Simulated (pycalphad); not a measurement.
# Freezing of Ta-Al alloys with rising Al

CALPHAD calculation (pycalphad, COST 507 light-alloy database (1999)), 1 atm. No gas phase is included, though pure Al would boil below 2892 K. The database dates from 1999; later assessments differ in places, in temperatures and in the compounds included. Amounts are mole fractions of atoms.

Scheil-Gulliver runs (no diffusion in the solid, steps of 4 K) beside full equilibrium.

| alloy | liquidus (K) | Scheil, half solid (K) | Scheil, 80 % solid (K) | Scheil, invariant end (K) | liquid left at that end | equilibrium solidus (K) |
|---|---|---|---|---|---|---|
| Ta-3.503Al (wt.%) | 2892 | 2335 | 2088 | 1820 | 0.10 | 2270 |
| Ta-5.003Al (wt.%) | ? | ? | ? | 1820 | ? | 2270 |
| Ta-14Al (wt.%) | 1902 | at the invariant end | at the invariant end | 1820 | 0.78 | 1820 |

Task: What belongs in the gaps?

Result: 
- Ta-5.003Al (wt.%), liquidus (K): 2690
- Ta-5.003Al (wt.%), Scheil, half solid (K): 2236
- Ta-5.003Al (wt.%), Scheil, 80 % solid (K): 1959
- Ta-5.003Al (wt.%), liquid left at that end: 0.13
